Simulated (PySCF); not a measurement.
Si(H)2(Cl)(OH) (ClH3OSi), SMILES O[SiH2]Cl.

Geometry optimised at r2SCAN-D4/def2-TZVP. The values are those of a single conformer.

All values below come from ωB97X/def2-TZVPD (PySCF).

Isolated molecule, no solvent.

Computed frontier levels, gap, dipole moment and polarisability:
```
Quantity                                                                                                       Result
---------------------------------------------------------------------------------------------  ----------------------
highest occupied level                                                                                      -11.36 eV
lowest empty level                                                                                            1.42 eV
orbital gap                                                                                                  12.78 eV
dipole moment                                                                                                  1.44 D
quadrupole, principal values (traceless, Buckingham form, about the centre of nuclear charge)  -5.48, -0.69, 6.17 D·Å
mean static polarisability                                                                       44.4 bohr³ (6.57 Å³)
polarisability, principal values                                                               40.6, 41.9, 50.5 bohr³
```
